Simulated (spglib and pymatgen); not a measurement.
**Rb$_{2}$LuCl$_{5}$: a form to analyse**

Space group Pnma (No. 62); a = 9.298 Å, b = 7.243 Å, c = 14.659 Å, α = β = γ = 90.00°

| atom | site | symmetry | x | y | z |
|---|---|---|---|---|---|
| Rb | 4c | .m. | 0.1688 | 0.2500 | 0.4157 |
| Rb | 4c | .m. | 0.0319 | 0.7500 | 0.2085 |
| Lu | 4c | .m. | 0.1857 | 0.2500 | 0.0627 |
| Cl | 4c | .m. | 0.0324 | 0.2500 | 0.2049 |
| Cl | 8d | 1 | 0.1537 | 0.0062 | 0.6135 |
| Cl | 4c | .m. | 0.2166 | 0.7500 | 0.3981 |
| Cl | 4a | -1 | 0.0000 | 0.0000 | 0.0000 |

### Question
List the spots of the zero-order Laue zone for the beam along [010].

### Answer
one of each Friedel pair, out to 0.30 1/Å (kinematic intensities, thin crystal, no double diffraction; above 0.5 % of the strongest):

```json
[
 {"hkl": "101", "g (1/Å)": "0.127", "d (Å)": "7.852", "I (%)": "5.6"},
 {"hkl": "1 0 -1", "g (1/Å)": "0.127", "d (Å)": "7.852", "I (%)": "5.6"},
 {"hkl": "002", "g (1/Å)": "0.136", "d (Å)": "7.329", "I (%)": "25"},
 {"hkl": "102", "g (1/Å)": "0.174", "d (Å)": "5.756", "I (%)": "10"},
 {"hkl": "1 0 -2", "g (1/Å)": "0.174", "d (Å)": "5.756", "I (%)": "10"},
 {"hkl": "200", "g (1/Å)": "0.215", "d (Å)": "4.649", "I (%)": "2.7"},
 {"hkl": "201", "g (1/Å)": "0.226", "d (Å)": "4.432", "I (%)": "12"},
 {"hkl": "2 0 -1", "g (1/Å)": "0.226", "d (Å)": "4.432", "I (%)": "12"},
 {"hkl": "202", "g (1/Å)": "0.255", "d (Å)": "3.926", "I (%)": "50"},
 {"hkl": "2 0 -2", "g (1/Å)": "0.255", "d (Å)": "3.926", "I (%)": "50"},
 {"hkl": "004", "g (1/Å)": "0.273", "d (Å)": "3.665", "I (%)": "10"},
 {"hkl": "104", "g (1/Å)": "0.293", "d (Å)": "3.409", "I (%)": "0.6"},
 {"hkl": "1 0 -4", "g (1/Å)": "0.293", "d (Å)": "3.409", "I (%)": "0.6"},
 {"hkl": "203", "g (1/Å)": "0.297", "d (Å)": "3.368", "I (%)": "4.3"},
 {"hkl": "2 0 -3", "g (1/Å)": "0.297", "d (Å)": "3.368", "I (%)": "4.3"}
]
```

Coordinates from mp-1209613 of the Materials Project (computed, not measured). (spglib and pymatgen; tolerance 0.01 Å.)
